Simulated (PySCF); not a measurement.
Gas-phase reaction: GeH₂ + H₂ = GeH₄

Energies from PySCF, thermal terms from the rigid-rotor harmonic-oscillator model, ideal gas at 1 bar. † marks an energy on the PBE0/def2-TZVP geometry and frequencies; other levels use their own. MP2 freezes the core. 6-31G* has spherical d functions here. All species are closed-shell singlets. B3LYP is the form with VWN-RPA correlation. Ge: all electrons, no relativistic terms. GeH₂: computed as isolated molecules; such fragments, hydroxides, amides, oligomers or adducts are transient or little studied in the gas. MP2 isn't extrapolated to the basis-set limit; its ΔH°(298 K) is -193.2 kJ in def2-SVP and -190.2 kJ in def2-TZVPP. The harmonic model lacks anharmonicity and excited electronic states, which grow with temperature; levels with a mode under 35 cm⁻¹ are left out.

ΔH° and ΔS° at 298 K: B3LYP/6-31G* -153 kJ, -133 J/K; HF/def2-TZVP† -168 kJ, -134 J/K; M06-2X/def2-TZVP† -162 kJ, -134 J/K; MP2/def2-SVP† -193 kJ, -134 J/K; MP2/def2-TZVPP† -190 kJ, -134 J/K; PBE/def2-SVP -178 kJ, -134 J/K.

Question: With the heat capacities included, give log10 K (1 bar) at 500, 800, 1000, 1600, 2000 K from B3LYP/6-31G*, HF/def2-TZVP†, M06-2X/def2-TZVP†, MP2/def2-SVP†, MP2/def2-TZVPP†, PBE/def2-SVP.

Answer: 
```csv
T (K),B3LYP/6-31G*,HF/def2-TZVP†,M06-2X/def2-TZVP†,MP2/def2-SVP†,MP2/def2-TZVPP†,PBE/def2-SVP
500,8.9,10.5,9.8,13.1,12.8,11.6
800,2.8,3.8,3.4,5.4,5.2,4.5
1000,0.8,1.6,1.2,2.9,2.7,2.1
1600,-2.2,-1.7,-2.0,-0.9,-1.0,-1.4
2000,-3.2,-2.8,-3.0,-2.2,-2.2,-2.5
```
